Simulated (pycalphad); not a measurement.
All values are pycalphad results on the COST 507 light-alloy database (1999) (1 atm), not direct measurements. The database dates from 1999; later assessments differ in places, in temperatures and in the compounds included. Phase fractions are per mole of atoms.

Q: Compare equilibrium and Scheil-Gulliver solidification of Zn-52.99Al (wt.%).

A: Both start at the liquidus, 572 °C. In full equilibrium the last liquid goes at 477 °C (range 95 K), and at 477 °C the alloy holds FCC_A1. With no diffusion in the solid (Scheil-Gulliver, steps of 2 K) the liquid lasts to an invariant point at 381 °C (range 191 K), where the last 0.10 of it freezes; the solid then holds FCC_A1 0.93, HCP_ZN 0.07.

```
last step ahead of the change, T (°C)  liquid left there  liquid composition there (wt.%)  solids forming below it
-------------------------------------  -----------------  -------------------------------  -----------------------
572                                                 1.00                          53.0 Al                   FCC_A1
381                                                 0.10                           5.2 Al          FCC_A1 + HCP_ZN
```
Solids once formed stay as they are in this model, so peritectic reactions do not proceed; the changes are located to one step.

FCC_A1 is fcc; HCP_ZN is hcp (Zn).
